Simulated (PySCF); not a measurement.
Gas-phase reaction: AlCl + H₂ → AlH₂Cl

Computed with PySCF and rigid-rotor harmonic-oscillator thermochemistry at 1 bar. † marks an energy on the PBE0/def2-TZVP geometry and frequencies; other levels use their own. MP2 and CCSD(T) freeze the core. 6-31G* has spherical d functions here. All species are closed-shell singlets. B3LYP is the form with VWN-RPA correlation. AlH₂Cl: computed as isolated molecules; such fragments, hydroxides, amides, oligomers or adducts are transient or little studied in the gas. MP2 isn't extrapolated to the basis-set limit; its ΔH°(298 K) is -81.9 kJ in def2-SVP and -72.8 kJ in def2-TZVPP. CCSD(T) isn't extrapolated to the basis-set limit; its ΔH°(298 K) is -70.2 kJ in def2-SVP and -65.6 kJ in def2-TZVPP. The harmonic model lacks anharmonicity and excited electronic states, which grow with temperature; levels with a mode under 35 cm⁻¹ are left out.

```
level               ΔE electronic, kJ  ΔH°(298 K), kJ  ΔS°(298 K), J/K  ΔG°(1200 K), kJ
------------------  -----------------  --------------  ---------------  ---------------
B3LYP/def2-TZVP†                  -62             -60             -105               70
BLYP/def2-TZVP†                   -49             -46             -105               83
CCSD(T)/def2-SVP†                 -73             -70             -105               59
HF/6-31G*                         -81             -78             -106               54
MP2/def2-SVP†                     -84             -82             -105               48
PBE/def2-SVP                      -72             -70             -105               60
PBE0/def2-QZVP†                   -74             -72             -105               58
PBE0/def2-SVP†                    -83             -81             -105               49
PBE0/def2-TZVP                    -73             -70             -105               59
ωB97M-V/def2-TZVP†                -64             -62             -105               68
```
ΔH° is lowest at MP2/def2-SVP† and highest at BLYP/def2-TZVP†. No reference value is set beside these.
